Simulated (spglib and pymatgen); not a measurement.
```
CELL_PARAMETERS angstrom
      2.99209     0.00000     0.00000
      0.00000     2.99209     0.00000
      0.00000     0.00000     2.99209
ATOMIC_POSITIONS crystal
  Fe 0.00000 0.00000 0.00000
  Rh 0.50000 0.50000 0.50000
```

Give the reciprocal lattice vectors (with 2π) and the volume of the Brillouin zone.

rows in 1/Å:
```
2.0999  0.0000  0.0000
0.0000  2.0999  0.0000
0.0000  0.0000  2.0999
```

Zone volume 9.260 Å⁻³.

How many irreducible k-points remain of a Γ-centred 11×11×11 mesh, with time reversal?

56 of 1331.

The structure is the DFT-relaxed one (GGA, GGA+U or r2SCAN) of Materials Project entry mp-1918. Analysis: spglib and pymatgen, 0.01 Å.
